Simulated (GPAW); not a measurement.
# Band edges of 8 2H chalcogenide and oxide monolayers below the vacuum level

Where do the band edges of these layers lie against the vacuum, how would they line up in contact, and how far do functional and basis move them?

**Method.** GPAW 26.7.0 with PAW setups. Cells and atoms relaxed with plane waves and PBE; single points at that geometry with a dipole layer: plane waves (PBE, LDA) and dzp orbitals (PBE). IE and EA are the highest filled and lowest empty Kohn-Sham levels on the mesh below the vacuum level of the upper face; the step is the upper less the lower vacuum level.

The runs side by side:

| layer | a (Å) | IE | EA | IE LDA | EA LDA | IE dzp | step |
| --- | --- | --- | --- | --- | --- | --- | --- |
| 2H-MoOSe | 3.049 | 6.50 | 5.64 | 6.84 | 5.99 | 6.68 | +2.37 |
| 2H-MoSSe | 3.251 | 6.03 | 4.49 | 6.26 | 4.73 | 6.01 | +0.76 |
| 2H-CrSSe | 3.129 | 6.00 | 5.18 | 6.25 | 5.42 | 5.76 | +0.83 |
| 2H-MoS2 | 3.184 | 5.96 | 4.30 | 6.19 | 4.54 | 5.93 | 0.00 |
| 2H-MoSTe | 3.363 | 5.87 | 4.86 | 6.09 | 5.09 | 5.84 | +1.46 |
| 2H-WS2 | 3.185 | 5.73 | 3.91 | 5.98 | 4.18 | 5.68 | 0.00 |
| 2H-WSeTe | 3.433 | 5.28 | 3.92 | 5.55 | 4.21 | 5.21 | +0.68 |
| 2H-WTe2 | 3.550 | 4.70 | 3.62 | 4.98 | 3.91 | 4.51 | 0.00 |

What this shows: The ionisation energy runs from 6.50 eV (2H-MoOSe) to 4.70 eV (2H-WTe2), and the gap on the mesh, IE − EA, from 0.82 eV (2H-CrSSe) to 1.82 eV (2H-WS2). LDA changes IE by +0.22 to +0.34 eV and the gap by −0.02 to +0.01 eV; the orbital basis changes IE by −0.24 to +0.18 eV. By Anderson's rule, 2H-MoS2 beside 2H-WTe2 has a valence offset of 5.96 − 4.70 = 1.26 eV and a conduction offset of 4.30 − 3.62 = 0.68 eV, a staggered (type II) line-up. 2H-MoOSe, 2H-MoSSe, 2H-CrSSe, 2H-MoSTe and 2H-WSeTe have unlike faces, so from the lower face the PBE values of IE and EA equal the listed ones less the step.

Caveats: Energies are in eV, PBE unless marked. Semilocal gaps are too small, edges off the mesh are missed, and spin-orbit coupling is left out; stability of the layers wasn't tested. Anderson's rule ignores the charge that moves at a real contact. Layers with unlike faces were relaxed with their cell in a fully periodic cell without the dipole layer, so their atoms felt a small spurious field.

Measured cost of this study's runs, whether or not they are used above (GPAW, 3 atoms), on shared hosts:

| run | level | formula | k-mesh | cutoff | basis | hardware | runs | wall time |
| --- | --- | --- | --- | --- | --- | --- | --- | --- |
| relaxation | PBE | MoSeO; TeMoS; TeWSe | 9×9 to 12×12 | 600 eV | – | 1 thread of Arm Neoverse V1 | 3 | 3.7 to 4.8 min each |
| whole script | PBE | MoSeO; TeMoS; TeWSe | 9×9 to 12×12 | various | various | 1 thread of Arm Neoverse V1 | 6 | 16 s to 2 min each |
| whole script | LDA | MoSeO; TeMoS; TeWSe | 9×9 to 12×12 | 400 eV to 500 eV | – | 1 thread of Arm Neoverse V1 | 3 | 15 to 29 s each |
| relaxation | PBE | various | 9×9 to 12×12 | 600 eV | – | 1 thread of Arm Neoverse V2 | 4 | 3.3 to 5.4 min each |
| whole script | PBE | various | 9×9 to 12×12 | various | various | 1 thread of Arm Neoverse V2 | 8 | 18 to 85 s each |
| whole script | LDA | various | 9×9 to 12×12 | 400 eV | – | 1 thread of Arm Neoverse V2 | 4 | 17 to 20 s each |
| relaxation | PBE | CrSeS | 12×12 | 600 eV | – | 1 thread of AMD EPYC 9B45 (Zen 5) | 1 | 1.7 min |
| whole script | PBE | CrSeS | 12×12 | various | various | 1 thread of AMD EPYC 9B45 (Zen 5) | 2 | 8.1 to 38 s each |
| whole script | LDA | CrSeS | 12×12 | 400 eV | – | 1 thread of AMD EPYC 9B45 (Zen 5) | 1 | 10 s |
